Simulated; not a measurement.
## K2NaCl3 (P-3m1):Na_i (8-fold void), thermodynamic levels from a 54-atom cell

Charge states of Na_i (8-fold void) in K2NaCl3 (P-3m1), set against the band edges. Model: a cell of 54 host atoms with 1 Na put in.

Calculated with an electronic-structure code; place-levels on HSE06 runs: charge-transition levels and formation energies with image-charge correction and potential alignment at the atomic sites.

In doubt: a hybrid run on one k-point (in some of the runs), which bears on gaps, levels and energies.

### 1. The structure

The cell holds 55 atoms: 18 K, 10 Na and 27 Cl. Cell: a = 12.754 Å, b = 12.754 Å, c = 10.514 Å, α = 90.0°, β = 90.0°, γ = 120.0°. It derives from K2NaCl3 (space group P-3m1). Nearest the centre at fractional (0.222, 0.111, 0.589): Na55 at 0.01 Å, K13 at 2.63 Å, K1 at 2.63 Å, Cl6 at 2.63 Å, K19 at 2.63 Å, Cl24 at 2.63 Å, Cl30 at 2.63 Å, K2 at 2.80 Å.

Coordinates:

```xyz
55
Lattice="12.7542 0.0000 0.0000 -6.3771 11.0455 0.0000 0.0000 0.0000 10.5135" Properties=species:S:1:pos:R:3 pbc="T T T"
K     0.0000    2.4546    7.1259
K     2.1257    1.2273    3.3877
Na    0.0000    0.0000    0.0000
Cl    0.0000    2.4546    1.5168
Cl    2.1257    1.2273    8.9968
Cl    0.0000    0.0000    5.2568
K    -2.1257    6.1364    7.1259
K     0.0000    4.9091    3.3877
Na   -2.1257    3.6818    0.0000
Cl   -2.1257    6.1364    1.5168
Cl    0.0000    4.9091    8.9968
Cl   -2.1257    3.6818    5.2568
K    -4.2514    9.8182    7.1259
K    -2.1257    8.5909    3.3877
Na   -4.2514    7.3637    0.0000
Cl   -4.2514    9.8182    1.5168
Cl   -2.1257    8.5909    8.9968
Cl   -4.2514    7.3637    5.2568
K     4.2514    2.4546    7.1259
K     6.3771    1.2273    3.3877
Na    4.2514    0.0000    0.0000
Cl    4.2514    2.4546    1.5168
Cl    6.3771    1.2273    8.9968
Cl    4.2514    0.0000    5.2568
K     2.1257    6.1364    7.1259
K     4.2514    4.9091    3.3877
Na    2.1257    3.6818    0.0000
Cl    2.1257    6.1364    1.5168
Cl    4.2514    4.9091    8.9968
Cl    2.1257    3.6818    5.2568
K     0.0000    9.8182    7.1259
K     2.1257    8.5909    3.3877
Na    0.0000    7.3637    0.0000
Cl    0.0000    9.8182    1.5168
Cl    2.1257    8.5909    8.9968
Cl    0.0000    7.3637    5.2568
K     8.5028    2.4546    7.1259
K    10.6285    1.2273    3.3877
Na    8.5028    0.0000    0.0000
Cl    8.5028    2.4546    1.5168
Cl   10.6285    1.2273    8.9968
Cl    8.5028    0.0000    5.2568
K     6.3771    6.1364    7.1259
K     8.5028    4.9091    3.3877
Na    6.3771    3.6818    0.0000
Cl    6.3771    6.1364    1.5168
Cl    8.5028    4.9091    8.9968
Cl    6.3771    3.6818    5.2568
K     4.2514    9.8182    7.1259
K     6.3771    8.5909    3.3877
Na    4.2514    7.3637    0.0000
Cl    4.2514    9.8182    1.5168
Cl    6.3771    8.5909    8.9968
Cl    4.2514    7.3637    5.2568
Na    2.1257    1.2273    6.1978
```

Screening for the image-charge correction: ε∞ = 2.45, ε0 = (5.79, 5.79, 5.54), from a response run on this crystal (DFPT, PBEsol) at that run's own cell.

The cell's shortest repeat is 10.5 Å.

### 2. What was run first

Levels follow from differences of total energies between charge states, each relaxed by itself.

Random displacements of about 0.05 Å break the site symmetry at the start, so that the relaxation can reach a distorted minimum if there is one. Forces are taken at one point at (¼, ¼, ¼). The cell holds 1 electron more than the neutral one, with a uniform background that keeps it neutral on the whole.

One of the inputs; charge, spin and start change from state to state.

Contents of qm1.relax/input.yaml:

```yaml
crystal:
  lattice:
    - [4.25140952, 0.0, 0.0]
    - [-2.12570476, 3.68182865, 0.0]
    - [0.0, 0.0, 10.51352333]
  atoms:
    - { symbol: K, position: [0.333333, 0.666667, 0.67778] }
    - { symbol: K, position: [0.666667, 0.333333, 0.32222] }
    - { symbol: Na, position: [0.0, 0.0, 0.0] }
    - { symbol: Cl, position: [0.333333, 0.666667, 0.144267] }
    - { symbol: Cl, position: [0.666667, 0.333333, 0.855733] }
    - { symbol: Cl, position: [0.0, 0.0, 0.5] }
  supercell: [3, 3, 1]
  defects:
    - { interstitial: { symbol: Na, position: [0.222222, 0.111111, 0.589512] } }
total_charge: -1
basis:
  ecutwfc: 420
  xc_grid: 2
hamiltonian:
  xc: pbesol
kpoints:
  mp_grid: { grid: [1, 1, 1], shift: [0.25, 0.25, 0.25] }
scf:
  occupations: { method: fixed }
  max_iter: 100
output:
  forces: true
  charged_corrections:
    epsilon: 2.45
    static_epsilon: [5.79, 5.79, 5.54]
    defect_position: [0.222222, 0.111111, 0.588891]
relax:
  f_tol: 0.02
  max_steps: 60
  random_displacement: { amplitude: 0.05, seed: 5532 }
checkpoint:
  write: "../qm1.relax.run"
  compress: false
  write_wavefunctions: true
  write_every: 100000
```

The run is started by

```console
$ dft run input.yaml --threads 8 --pin off --max-ram 17899MiB --backend cpu --events-out ev --progress --plain --runs-dir out
```

Exact exchange opens the gap and lessens the self-interaction that spreads bound carriers; this run is a single point that starts from the saved hybrid relaxation.

The run of this state that the levels use, under HSE06:

Contents of qm1.hybq/input.yaml:

```yaml
crystal:
  checkpoint: "../qm1.hrelax.run"
  host: checkpoint
total_charge: -1
basis:
  ecutwfc: 420
  xc_grid: 2
hamiltonian:
  xc: hse06
kpoints:
  mp_grid: { grid: [1, 1, 1], shift: [0.25, 0.25, 0.25] }
scf:
  occupations: { method: fixed }
  max_iter: 100
output:
  forces: true
  charged_corrections:
    epsilon: 2.45
    static_epsilon: [5.79, 5.79, 5.54]
    defect_position: [0.222222, 0.111111, 0.588891]
  eigenvalues: true
  eigenstates: { localisation: true }
  populations: true
checkpoint:
  read: "../qm1.hrelax.run"
  write: "../qm1.hybq.run"
  compress: false
  write_wavefunctions: false
  write_every: 100000
```

Relaxations under PBEsol at one point at (¼, ¼, ¼); times on 8 threads of Arm Neoverse V2, shared host:

| charge | moment (μB) | occupations | outcome | steps | largest displacement against the far atoms (Å) | time |
| --- | --- | --- | --- | --- | --- | --- |
| −1 | 0 | fixed | converged | 5 | 0.43 | 47 s |
| 0 | 1 | fixed | converged | 5 | 0.40 | 96 s |
| +1 | 0 | fixed | converged | 7 | 0.39 | 56 s |

Relaxations under HSE06 at the zone centre alone; times on 8 threads of Arm Neoverse V2, shared host:

| charge | moment (μB) | occupations | outcome | steps | largest displacement against the far atoms (Å) | time |
| --- | --- | --- | --- | --- | --- | --- |
| −1 | 0 | fixed | converged | 4 | 0.41 | 4.9 min |
| 0 | 1 | fixed | converged | 3 | 0.39 | 7.8 min |
| +1 | 0 | fixed | converged | 2 | 0.38 | 2.2 min |

Single points under HSE06 at one point at (¼, ¼, ¼); times on 8 threads of Arm Neoverse V2, shared host:

| charge | moment (μB) | occupations | outcome | time |
| --- | --- | --- | --- | --- |
| −1 | 0 | fixed | converged | 4.1 min |
| 0 | 1 | fixed | converged | 9.1 min |
| +1 | 0 | fixed | converged | 3.5 min |

Distances (Å) from Na55 to the nearest atoms after relaxation with HSE06:

| charge | moment (μB) | 1. | 2. | 3. | 4. | 5. | 6. |
| --- | --- | --- | --- | --- | --- | --- | --- |
| −1 | 0 | Cl 2.57 | Cl 2.57 | Cl 2.57 | Cl 2.64 | K 3.04 | K 3.04 |
| 0 | 1 | Cl 2.56 | Cl 2.56 | Cl 2.56 | Cl 2.62 | K 3.02 | K 3.02 |
| +1 | 0 | Cl 2.55 | Cl 2.55 | Cl 2.55 | Cl 2.60 | K 3.01 | K 3.01 |

### 3. place-levels, HSE06

A charged cell interacts with its images and the background, and its potential has another zero than the host's. place-levels removes the first by a point-charge model, screened by the static dielectric constant since the ions have relaxed around the charge, and the second by comparing potentials at atoms far from the defect.

The host is a run of the defect-free crystal in the same cutoffs, grids and k-points, so that basis and sampling errors cancel in part in the differences. The host is run in a cell of 6 atoms on a matching mesh. Its band edges are searched through the zone by a band path, so the gap is smaller than, or equal to, that on the mesh. Chemical potentials are energies per atom of Na (bcc), run with the same functional and cutoff.

Contents of levels.hybq.yaml:

```yaml
host:
  run: host.hybq.run
states: [qm1.hybq.run, q0_M1.hybq.run, qp1.hybq.run]
geometry_from:
  qm1.hybq.run: qm1.hrelax.run
  q0_M1.hybq.run: q0_M1.hrelax.run
  qp1.hybq.run: qp1.hrelax.run
  host.hybq.run: host.hrelax.run
chemical_potentials:
  Na:
    energy: -1486.539577
    dataset: "<sha256 of the dataset>"
```

The run is started by

```console
$ dft place-levels levels.hybq.yaml -- --threads 8 --pin off --max-ram 17899MiB
```

Numbers of over 12 decimals in the logs are rounded to 6 here.

The log of the run:

```text
[... repeated set-up lines and file paths are left out, and long positions are rounded to six places ...]
(+1/0) 6.522 eV above the valence edge (+6.628 eV without the band-filling correction), in the conduction band
(0/-1) 6.538 eV above the valence edge (+7.090 eV without the band-filling correction), in the conduction band
formation energy of charge +1: -3.669 eV with the Fermi level at the valence edge
formation energy of charge 0: +2.853 eV with the Fermi level at the valence edge
formation energy of charge -1: +9.391 eV with the Fermi level at the valence edge
  edges by hse06, gap 6.484 eV; the host is sampled to repeats of 16.53 Å
  the defect's cells are sampled to repeats of 16.53 Å, like sampling
  charge +1: -71835.8348 eV with its correction of +0.428 eV, at epsilon [5.79, 5.79, 5.54], aligned at sites: +0.1118 eV, mean over 25 atomic sites at or beyond 5.26 Å from the defect at [0.2222, 0.1111, 0.5889], with -0.007189 for the charge's moments and [...]
  charge 0: +0.000 eV for its dipole among its images, +0.052 omitted
  charge -1: -71821.7232 eV with its correction of +0.069 eV, at epsilon [5.79, 5.79, 5.54], aligned at sites: +0.2469 eV, mean over 25 atomic sites at or beyond 5.26 Å from the defect at [0.2222, 0.1111, 0.5889], with -0.006385 for the charge's moments and [...]
  of the host: (host) hybrid's levels can ripple along a path where its exchange mesh is coarse, and an extremum then takes the crest, of which none of its warnings tells: converge the edges in the exchange mesh (kpoints.mp_grid)
  of states[2] (qp1.hybq.run): how wide its charge is, is not read beside other atoms or cores, and a band state would take no correction. [...]
  of states[1] (q0_M1.hybq.run): a band-filling correction moves a carrier to the host's band edge, which changes its energy by -0.106 eV; [...]
  of states[0] (qm1.hybq.run): how wide its charge is, is not read beside other atoms or cores, and a band state would take no correction. [...]
```

It took 0.2 s on 8 threads of Arm Neoverse V2, shared host.

Levels between the charges placed, in eV above the valence top:

|  | gap (eV) | (+1/0) | (0/−1) |
| --- | --- | --- | --- |
| HSE06 | 6.48 | 6.52 | 6.54 |

Corrections by state:

| charge | moment (μB) | image terms and alignment (eV) | band filling (eV) | ε used | over the lowest of its charge, as the program ranks them, band filling apart (eV) |
| --- | --- | --- | --- | --- | --- |
| +1 | 0.0 | 0.428 | - | principal values (5.54, 5.79, 5.79) | 0.000 |
| 0 | 1.0 | 0.000 | -0.106 | - | 0.000 |
| −1 | 0.0 | 0.069 | -0.657 | principal values (5.54, 5.79, 5.79) | 0.000 |

From the program's caveats on the states, each cut to its opening words:

- charge +1, −1: how wide its charge is, is not read beside other atoms or cores, and a band state would take no correction
- charge +1: the far atoms show a dipole or second moment of the defect's charge, for which the correction takes or leaves out 0.066 eV: further moments aren't read, and [...]
- charge +1: its displacements don't fall off away from the defect: farther atoms stand 0.022 Å off the host's places
- charge 0 (1 μB): a band-filling correction moves a carrier to the host's band edge, which changes its energy by -0.106 eV
- charge 0 (1 μB): its alignment with the host at atomic sites is doubtful: the mean over the far sites moves by -0.0584 eV from their farther parts to their nearer, more than [...]
- charge 0 (1 μB), −1: the far atoms show a dipole or second moment of the defect's charge, for which the correction takes or leaves out 0.052 eV: further moments aren't read, and [...]
- charge 0 (1 μB): its displacements don't fall off away from the defect: farther atoms stand 0.025 Å off the host's places
- charge 0 (1 μB), −1: flagged: gap may close across zone
- charge 0 (1 μB): flagged: stability check not made
- charge −1: a band-filling correction moves a carrier to the host's band edge, which changes its energy by -0.657 eV
- charge −1: its alignment with the host at atomic sites is doubtful: the mean over the far sites moves by -0.0755 eV from their farther parts to their nearer, more than [...]
- charge −1: the host's ions (past the first shell or, of a walk that freed a part, those that it held) aren't shown at rest: they stand up to 0.117 Å off their sites, 2.03 [...]
- charge −1: its displacements don't fall off away from the defect: farther atoms stand 0.062 Å off the host's places

Formation energies (eV), elemental references (Δμ(Na) = 0.00 eV):

| charge | Fermi level at the valence top | at the conduction bottom |
| --- | --- | --- |
| +1 | -3.67 | 2.81 |
| 0 | 2.85 | 2.85 |
| −1 | 9.39 | 2.91 |

### 4. Outcome

```json
{
 "gap of the host": "6.48 eV (HSE06)",
 "level (plus 1/0)": "6.52 eV above the valence top, past the conduction bottom (6.63 eV above the valence top without the band-filling term)",
 "level (0/minus 1)": "6.54 eV above the valence top, past the conduction bottom (7.09 eV above the valence top without the band-filling term)",
 "lowest of the charges placed, just above the valence top (0.02 eV)": "+1",
 "lowest of the charges placed, just below the conduction bottom (0.02 eV)": "+1",
 "lowest formation energy at mid-gap of the charges run, elemental references": "-0.43 eV"
}
```

Of the charges placed (−1, 0 and +1), +1 is the lowest from 0.02 eV above the valence top to 0.02 eV below the conduction bottom, a gap of 6.48 eV. Charges above +1 were not placed, so these runs say nothing of levels that involve them. States placed: +1 at 0 μB; 0 at 1 μB; −1 at 0 μB. Other spin states or structures, where not listed, weren't placed. The program finds carriers beyond a band edge of the host and adds a band-filling term at charge −1 (-0.66 eV) and 0 (-0.11 eV); steps to such a charge show no bound level, and a defect level inside a band would be read the same way. The program doubts the alignment of potentials for at least one state, a sign that the cell is small. What this leaves open: one k-point off the zone centre stands for the whole zone; where a gas molecule sets a chemical potential or the host's formation energy, its binding is uncorrected; force components of up to 0.10 eV/Å remain in a run at the final settings.

[Logs are printed without paths, hosts, clocks, repeated set-up lines and the standing remarks that a program may print on its own settings, such as how far it seeks lower states.]

[Hosts, paths, dates, database ids (printed as entryN), source tags and the programs' standing remarks are cut or masked in the printed files.]

[Where a table of states has a column of steps, it counts the stored structures, which are thinned; the runs took as many ionic steps or more.]

[A defect's name tells the site on which it was built; relaxed atoms can leave that site.]

[For some hosts the program warned that the k-mesh of the response run may be too coarse for force constants and the static dielectric constant; such warnings are not shown here.]
